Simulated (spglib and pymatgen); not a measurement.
Space group Pnma (No. 62); a = 11.960 Å, b = 3.931 Å, c = 14.162 Å, α = 90.00°, β = 90.00°, γ = 90.00°

| atom | site | symmetry | x | y | z |
|---|---|---|---|---|---|
| Sr | 4c | .m. | 0.2405 | 0.7500 | 0.3365 |
| Tm | 4c | .m. | 0.0631 | 0.7500 | 0.1106 |
| Tm | 4c | .m. | 0.4176 | 0.2500 | 0.0998 |
| S | 4c | .m. | 0.2051 | 0.2500 | 0.1691 |
| S | 4c | .m. | 0.1265 | 0.2500 | 0.4720 |
| S | 4c | .m. | 0.0264 | 0.2500 | 0.7159 |
| S | 4c | .m. | 0.4126 | 0.2500 | 0.4234 |

Question: List the spots of the zero-order Laue zone for the beam along [100].

Answer: one of each Friedel pair, out to 0.71 1/Å (kinematic intensities, thin crystal, no double diffraction; above 0.5 % of the strongest):

| hkl | g (1/Å) | d (Å) | I (%) |
|---|---|---|---|
| 011 | 0.264 | 3.788 | 3.3 |
| 0 1 -1 | 0.264 | 3.788 | 3.3 |
| 004 | 0.282 | 3.541 | 43 |
| 013 | 0.331 | 3.021 | 11 |
| 0 1 -3 | 0.331 | 3.021 | 11 |
| 006 | 0.424 | 2.360 | 1.6 |
| 015 | 0.435 | 2.298 | 7.4 |
| 0 1 -5 | 0.435 | 2.298 | 7.4 |
| 020 | 0.509 | 1.966 | 100 |
| 024 | 0.582 | 1.719 | 15 |
| 0 2 -4 | 0.582 | 1.719 | 15 |
| 026 | 0.662 | 1.511 | 1.1 |
| 0 2 -6 | 0.662 | 1.511 | 1.1 |
| 019 | 0.685 | 1.461 | 1.1 |
| 0 1 -9 | 0.685 | 1.461 | 1.1 |
| 0 0 10 | 0.706 | 1.416 | 5.6 |

Structure: Materials Project mp-1194307, relaxed with DFT. (spglib and pymatgen; tolerance 0.01 Å.)
